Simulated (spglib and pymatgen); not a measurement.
## Li(Mo3Se4)2: one structure

An unreduced description of a crystal follows.

```cif
data_LiMo6Se8
_chemical_formula_sum 'Li1 Mo6 Se8'
_space_group_name_H-M_alt 'P 1'
_space_group_IT_number 1
_cell_length_a 6.79198
_cell_length_b 9.49090
_cell_length_c 9.49090
_cell_angle_alpha 61.592
_cell_angle_beta 45.678
_cell_angle_gamma 91.942
loop_
_space_group_symop_operation_xyz
  'x, y, z'
loop_
_atom_site_label
_atom_site_type_symbol
_atom_site_fract_x
_atom_site_fract_y
_atom_site_fract_z
_atom_site_occupancy
Li1 Li 0.57807 0.62991 0.57693 1
Mo1 Mo 0.21233 0.39829 0.39187 1
Mo2 Mo 0.31393 0.18071 0.25775 1
Mo3 Mo 0.48057 0.21323 0.44281 1
Mo4 Mo 0.94381 0.86153 0.76199 1
Mo5 Mo 0.67557 0.04659 0.71105 1
Mo6 Mo 0.84221 0.07911 0.89611 1
Se1 Se 0.34124 0.75597 0.19471 1
Se2 Se 0.80164 0.85348 0.57693 1
Se3 Se 0.57934 0.24896 0.83182 1
Se4 Se 0.06702 0.37375 0.21404 1
Se5 Se 0.81490 0.50385 0.95915 1
Se6 Se 0.35450 0.40634 0.57693 1
Se7 Se 0.08912 0.88607 0.93982 1
Se8 Se 0.57680 0.01086 0.32204 1
```

### Question
Find the space group, the conventional cell and the occupied Wyckoff positions.

### Answer
Trigonal, point group -3, Pearson symbol hR15; the primitive cell holds 15 atoms. Sites, in one of the equivalent choices of origin:

Space group R-3, hexagonal axes (No. 148); a = b = 9.7184 Å, c = 11.4821 Å, α = β = 90.00°, γ = 120.00°

| atom | site | symmetry | x | y | z |
|---|---|---|---|---|---|
| Li | 3a | -3. | 0.0000 | 0.0000 | 0.0000 |
| Mo | 18f | 1 | 0.0170 | 0.1681 | 0.3997 |
| Se | 6c | 3. | 0.0000 | 0.0000 | 0.2236 |
| Se | 18f | 1 | 0.0064 | 0.3758 | 0.2497 |

The structure is the DFT-relaxed one (GGA, GGA+U or r2SCAN) of Materials Project entry mp-1104651. (spglib and pymatgen; tolerance 0.01 Å.)
